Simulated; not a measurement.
**Bands, cutoff and cost in G0W0 for SiSO (1T monolayer (Janus))**

Wanted: a G0W0 gap for SiSO (1T monolayer (Janus)) that is converged in bands and cutoff, or an estimate of the limit.

Program: an electronic-structure code. Level of theory: G0W0 on PBEsol, plane waves, PAW; PAW set soft_1. Results are calculated unless marked as measured.

This is a report of a sequence of runs, with most program output left out.

## 1. The structure

The cell holds 3 atoms: 1 Si, 1 O and 1 S. Cell: a = 2.982 Å, b = 2.982 Å, c = 27.700 Å, α = 90.0°, β = 90.0°, γ = 120.0°. Vacuum lies along c.

The structure was relaxed with PBEsol. The runs that relaxed it are not among those shown. The Coulomb interaction is cut off across the vacuum.

## 2. 67 empty bands, screening to 27 eV

G0W0 replaces the xc potential by the self-energy, built once from these orbitals. Only a window of levels is corrected, while the sums run over the empty bands that the input names. This step takes PAW set soft_1 files.

Contents of input.yaml:

```yaml
crystal:
  lattice:
    - [2.9816107688, 0.0, 0.0]
    - [-1.4908053844, 2.58215067, 0.0]
    - [0.0, 0.0, 27.7]
  atoms:
    - { symbol: Si, position: [0.0, 0.0, 0.509127614] }
    - { symbol: O, position: [0.3333333333, 0.6666666667, 0.540403649] }
    - { symbol: S, position: [0.6666666667, 0.3333333333, 0.459596351] }
  periodic: [true, true, false]
kpoints:
  mp_grid: { grid: [6, 6, 1] }
hamiltonian:
  xc: pbesol
  pseudopotentials: { kind: paw, paw: { folder: soft_1 }, xc_functional: pbe }
scf:
  occupations: { method: fixed }
gw:
  n_empty_bands: 67
  ecut_chi: 27.0
  qp_bands: [v2, c2]
  qp_kpoints: band_edges
  screening: { model: contour_deformation }
```

The run is started by

```console
> dft run input.yaml --threads 4 --pin off --max-ram 17510MiB --backend cpu --events-out ev --progress --plain --runs-dir out
```

The job ended after 8 s (4 threads of Arm Neoverse V1, shared host; peak memory 0.57 GiB; 29 s of CPU time).

This step gave:

```yaml
bands_summed: 75
plane_waves_in_the_screening_matrix: 77
q_points_in_the_mesh: 36
g0w0_gap_on_the_mesh: 2.708 eV
k_of_the_valence_top: 0, 0, 0
k_of_the_conduction_bottom: 0, 0, 0
starting_gap_on_the_mesh: 1.179 eV
z_at_the_valence_top: 0.7957
z_at_the_conduction_bottom: 0.8110
least_direct_g0w0_gap_on_the_computed_points: 2.708 eV
```

The gap on the mesh goes from 1.18 eV to 2.71 eV, a correction of +1.53 eV. Between the two edge states, bare exchange in place of the xc potential would open the gap by 6.97 eV, and correlation takes back 5.44 eV.

## 3. 192 empty bands, screening to 54 eV

Another rung: the empty bands reach about as high as the screening cutoff, so the two stay in balance.

input.yaml, as its differences from that of step 2:

```diff
@@ -18,4 +18,4 @@
 gw:
-  n_empty_bands: 67
-  ecut_chi: 27.0
+  n_empty_bands: 192
+  ecut_chi: 54.0
   qp_bands: [v2, c2]
```

It took 28 s on 4 threads; peak memory 1.3 GiB.

Numbers from this step:

- bands summed: 200
- plane waves in the screening matrix: 183
- q-points in the mesh: 36
- G0W0 gap on the mesh: 2.828 eV
- k of the valence top: 0, 0, 0
- k of the conduction bottom: 0, 0, 0
- starting gap on the mesh: 1.179 eV
- Z at the valence top: 0.7828
- Z at the conduction bottom: 0.8047
- least direct G0W0 gap on the computed points: 2.828 eV

Against the run with 6×6×1 mesh, 67 empty bands, screening to 27 eV, PAW set soft_1 files, the gap moves by +0.12 eV.

## 4. 413 empty bands, screening to 90 eV

input.yaml, as its differences from that of step 3:

```diff
@@ -17,5 +17,6 @@
   occupations: { method: fixed }
+  convergence: { dr2_threshold: 1.0e-10 }
 gw:
-  n_empty_bands: 192
-  ecut_chi: 54.0
+  n_empty_bands: 413
+  ecut_chi: 90.0
   qp_bands: [v2, c2]
```

Wall time 2.1 min (4 threads); peak memory 3 GiB.

This step gave:

- bands summed: 421
- plane waves in the screening matrix: 391
- G0W0 gap on the mesh: 3.067 eV
- k of the valence top: 0, 0, 0
- k of the conduction bottom: 0, 0, 0
- starting gap on the mesh: 1.179 eV
- least direct G0W0 gap on the computed points: 3.067 eV

Against the run with 6×6×1 mesh, 192 empty bands, screening to 54 eV, PAW set soft_1 files, the gap moves by +0.24 eV.

## 5. 759 empty bands, screening to 135 eV

input.yaml, as its differences from that of step 4:

```diff
@@ -17,6 +17,5 @@
   occupations: { method: fixed }
-  convergence: { dr2_threshold: 1.0e-10 }
 gw:
-  n_empty_bands: 413
-  ecut_chi: 90.0
+  n_empty_bands: 759
+  ecut_chi: 135.0
   qp_bands: [v2, c2]
```

Wall time 8 min (4 threads); peak memory 6.8 GiB; 30 min of CPU time.

Numbers from this step:

- bands summed: 767
- plane waves in the screening matrix: 743
- G0W0 gap on the mesh: 3.227 eV
- k of the valence top: 0, 0, 0
- k of the conduction bottom: 0, 0, 0
- starting gap on the mesh: 1.179 eV
- least direct G0W0 gap on the computed points: 3.227 eV

Against the run with 6×6×1 mesh, 413 empty bands, screening to 90 eV, PAW set soft_1 files, the gap moves by +0.16 eV.

## 6. Changing the k mesh: 3×3×1 mesh, 192 empty bands, screening to 54 eV, PAW set soft_1 files

Only the mesh changes. It samples the long-range screening, which converges on its own terms. Bands and cutoff differ from the step before, so it is read against an earlier run that matches them.

input.yaml, as its differences from that of step 5:

```diff
@@ -11,3 +11,3 @@
 kpoints:
-  mp_grid: { grid: [6, 6, 1] }
+  mp_grid: { grid: [3, 3, 1] }
 hamiltonian:
@@ -18,4 +18,4 @@
 gw:
-  n_empty_bands: 759
-  ecut_chi: 135.0
+  n_empty_bands: 192
+  ecut_chi: 54.0
   qp_bands: [v2, c2]
```

Wall time 9.9 s (4 threads); peak memory 0.97 GiB.

Numbers from this step:

| Property | Result |
| --- | --- |
| bands summed | 200 |
| plane waves in the screening matrix | 183 |
| G0W0 gap on the mesh | 2.364 eV |
| k of the valence top | 0, 0, 0 |
| k of the conduction bottom | 0, 0, 0 |
| starting gap on the mesh | 1.148 eV |
| least direct G0W0 gap on the computed points | 2.364 eV |

Against the run with 6×6×1 mesh, 192 empty bands, screening to 54 eV, PAW set soft_1 files, the gap moves by −0.46 eV, while the start moved by −0.03 eV.

## 7. Changing the k mesh: 9×9×1 mesh, 192 empty bands, screening to 54 eV, PAW set soft_1 files

input.yaml, as its differences from that of step 6:

```diff
@@ -11,3 +11,3 @@
 kpoints:
-  mp_grid: { grid: [3, 3, 1] }
+  mp_grid: { grid: [9, 9, 1] }
 hamiltonian:
```

Elapsed: 77 s, on 4 threads; peak memory 1.2 GiB.

Numbers from this step:

```
bands summed                                 : 200
plane waves in the screening matrix          : 183
G0W0 gap on the mesh                         : 2.910 eV
k of the valence top                         : 0, 0, 0
k of the conduction bottom                   : 0, 0, 0
starting gap on the mesh                     : 1.186 eV
least direct G0W0 gap on the computed points : 2.910 eV
```

Against the run with 3×3×1 mesh, 192 empty bands, screening to 54 eV, PAW set soft_1 files, the gap moves by +0.55 eV, while the start moved by +0.04 eV.

## 8. Convergence and cost

Times are wall times on 4 threads of Arm Neoverse V1, shared host, good to a factor of about two.

```csv
mesh,files,frequency,bands summed,cutoff (eV),start (eV),G0W0 (eV),time,host memory (GiB)
6×6×1,PAW set soft_1,contour deformation,75,27,1.179,2.708,8 s,0.57
6×6×1,PAW set soft_1,contour deformation,200,54,1.179,2.828,28 s,1.3
6×6×1,PAW set soft_1,contour deformation,421,90,1.179,3.067,2.1 min,3.0
6×6×1,PAW set soft_1,contour deformation,767,135,1.179,3.227,8 min,6.8
3×3×1,PAW set soft_1,contour deformation,200,54,1.148,2.364,9.9 s,0.97
9×9×1,PAW set soft_1,contour deformation,200,54,1.186,2.910,77 s,1.2
```

The parts of the quasiparticle energy at the two band edges (eV; QP = start + Σx + Σc − Vxc):

```csv
run,edge,start,Σx,Σc,Vxc,Z,QP
75 bands,valence top,-5.38,-19.01,2.14,-16.68,0.80,-5.57
75 bands,conduction bottom,-4.20,-9.48,-3.30,-14.12,0.81,-2.86
200 bands,valence top,-5.38,-19.01,1.81,-16.68,0.78,-5.90
200 bands,conduction bottom,-4.20,-9.48,-3.51,-14.12,0.80,-3.07
421 bands,valence top,-5.38,-19.01,1.49,-16.68,0.78,-6.22
421 bands,conduction bottom,-4.20,-9.48,-3.59,-14.12,0.80,-3.16
767 bands,valence top,-5.38,-19.01,1.27,-16.68,0.78,-6.44
767 bands,conduction bottom,-4.20,-9.48,-3.65,-14.12,0.80,-3.21
```

## 9. Outcome

```json
{
  "75 bands, 27 eV": "2.708 eV",
  "200 bands, 54 eV": "2.828 eV",
  "421 bands, 90 eV": "3.067 eV",
  "767 bands, 135 eV": "3.227 eV",
  "estimated limit in bands and cutoff": "3.42 eV",
  "mesh and start": "6×6×1, PBEsol"
}
```

**Reading.** A line in one over the bands through the two highest rungs gives 3.42 eV, +0.19 eV from the top rung; the pair below gives 3.28 eV, so the estimate is still climbing. The rungs stand 0.71 eV (75 bands), 0.59 eV (200 bands), 0.35 eV (421 bands) and 0.19 eV (767 bands) from it. From 75 to 767 bands the gap moves by +0.52 eV while the time grows 59-fold. Σc changes by −0.87 eV at the valence top and −0.35 eV at the conduction bottom, so the valence edge carries most of the change. On the 3×3×1 mesh in place of 6×6×1 the gap differs by −0.46 eV, of which −0.03 eV is already in the start. On the 9×9×1 mesh in place of 6×6×1 the gap differs by +0.08 eV, of which +0.01 eV is already in the start. The mesh in the plane is coarse for a sheet; gap and any exciton binding can still move on denser ones.

[Paths, hosts, dates, memory and timing lines, banners, echoed tables and standing remarks are left out of the program output.]

[Logs are printed without paths, hosts, clocks, repeated set-up lines and the standing remarks that a program may print on its own settings, such as how far it seeks lower states.]

[Runs of the session that timed out or met a known fault of the program may be left out.]

[Cells called generated may have been cut or substituted from an entry of the Crystallography Open Database or the Materials Project.]

[Hosts, paths, dates, database ids (printed as entryN), source tags and the programs' standing remarks are cut or masked in the printed files.]
